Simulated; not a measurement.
System: F vacancy in CaZnF4 (I4_1/a) (charge state +1). Method: PBE, PAW (plane waves to 420 eV).

Cell of 96 host sites held at the relaxed PBE lattice; the Γ point alone; Fermi-Dirac width 0.01 eV, spin-restricted; finite-size errors left in. Static, classical nuclei. The charge state is imposed; whether it is stable for some Fermi level was not computed. Forms of the defect that were not tried may lie lower.

One image of a converged migration path:

```
CELL_PARAMETERS angstrom
     10.68914     0.00000     0.00000
      0.00000    10.68914     0.00000
      0.00000     0.00000    11.22828
ATOMIC_POSITIONS crystal
  Ca 0.99617 0.25238 0.24698
  Ca 0.99250 0.74415 0.24508
  Ca 0.50658 0.25593 0.25970
  Ca 0.49797 0.74778 0.24686
  Ca 0.99595 0.99799 0.99743
  Ca 0.00110 0.49753 0.99893
  Ca 0.50616 0.99290 0.98979
  Ca 0.50200 0.49945 0.99805
  Zn 0.20743 0.97788 0.29159
  Zn 0.24645 0.50083 0.25542
  Zn 0.74741 0.99665 0.24913
  Zn 0.74860 0.49812 0.24791
  Zn 0.24175 0.23977 0.99433
  Zn 0.24975 0.75082 0.99905
  Zn 0.74704 0.24444 0.00260
  Zn 0.75107 0.74464 0.99582
  F  0.38065 0.57815 0.16064
  F  0.87463 0.08837 0.16098
  F  0.87736 0.58658 0.15866
  F  0.41014 0.12650 0.40450
  F  0.41157 0.63208 0.41256
  F  0.91559 0.13187 0.41103
  F  0.91339 0.63003 0.41147
  F  0.11516 0.41592 0.16625
  F  0.10909 0.91053 0.16390
  F  0.61111 0.41414 0.16396
  F  0.60870 0.91670 0.16443
  F  0.08900 0.37155 0.41316
  F  0.09208 0.88448 0.41136
  F  0.58942 0.36675 0.41855
  F  0.58632 0.86490 0.41142
  F  0.10547 0.16212 0.08291
  F  0.11596 0.66361 0.08410
  F  0.61041 0.15921 0.08829
  F  0.61497 0.66440 0.08331
  F  0.34262 0.37589 0.34395
  F  0.33827 0.86785 0.33583
  F  0.83398 0.36664 0.33566
  F  0.83591 0.86435 0.33397
  F  0.37411 0.28296 0.10526
  F  0.37850 0.84484 0.08628
  F  0.87663 0.33869 0.08690
  F  0.87663 0.83706 0.08502
  F  0.16846 0.14487 0.32875
  F  0.16314 0.64118 0.33477
  F  0.66305 0.12986 0.33860
  F  0.66056 0.62969 0.33420
  Ca 0.25128 0.99690 0.74870
  Ca 0.25241 0.49812 0.75281
  Ca 0.74911 0.99688 0.74751
  Ca 0.75290 0.49623 0.74983
  Ca 0.25259 0.25418 0.50091
  Ca 0.25139 0.74616 0.50400
  Ca 0.75204 0.24776 0.50023
  Ca 0.74852 0.74595 0.49768
  Zn 0.00141 0.24887 0.74783
  Zn 0.00017 0.74645 0.75002
  Zn 0.50072 0.25018 0.74929
  Zn 0.50301 0.74541 0.74812
  Zn 0.99292 0.00724 0.51418
  Zn 0.99927 0.50032 0.50312
  Zn 0.50072 0.99864 0.49724
  Zn 0.49891 0.50119 0.49995
  F  0.13613 0.33634 0.66499
  F  0.12892 0.83743 0.66002
  F  0.63788 0.33223 0.66709
  F  0.63276 0.83445 0.66129
  F  0.16671 0.38260 0.91729
  F  0.16022 0.88023 0.91115
  F  0.66434 0.38046 0.91630
  F  0.66419 0.87813 0.90969
  F  0.37005 0.16093 0.66305
  F  0.36938 0.65980 0.66259
  F  0.87818 0.15135 0.65701
  F  0.87237 0.65611 0.65955
  F  0.33562 0.10438 0.91901
  F  0.34057 0.61928 0.91380
  F  0.83496 0.11670 0.91051
  F  0.84077 0.61583 0.90953
  F  0.37425 0.40991 0.59311
  F  0.36705 0.91210 0.58311
  F  0.87174 0.40565 0.58815
  F  0.86563 0.90599 0.58530
  F  0.09058 0.11851 0.83553
  F  0.08996 0.61561 0.83539
  F  0.58723 0.11521 0.83469
  F  0.58994 0.61449 0.83648
  F  0.13764 0.08808 0.58283
  F  0.13569 0.58467 0.58611
  F  0.63282 0.08515 0.58450
  F  0.63318 0.58441 0.58682
  F  0.41227 0.37515 0.84540
  F  0.41419 0.87786 0.83277
  F  0.91590 0.37939 0.83569
  F  0.91161 0.87971 0.83366
```
Cell charge +1.

Task: Which atoms (counted from 1) feel the largest forces?

Result: 
| atom | element | Fx | Fy | Fz (eV/Å) |
|---|---|---|---|---|
| 40 | F | 0.03 | 0.22 | -0.06 |
| 8 | Ca | -0.03 | -0.05 | 0.04 |
| 76 | F | 0.00 | -0.01 | 0.05 |
| 7 | Ca | 0.02 | -0.02 | -0.01 |
| 26 | F | 0.03 | 0.00 | 0.00 |
| 32 | F | 0.03 | 0.00 | 0.01 |
| 87 | F | 0.00 | -0.03 | 0.00 |
| 68 | F | -0.01 | 0.00 | -0.02 |
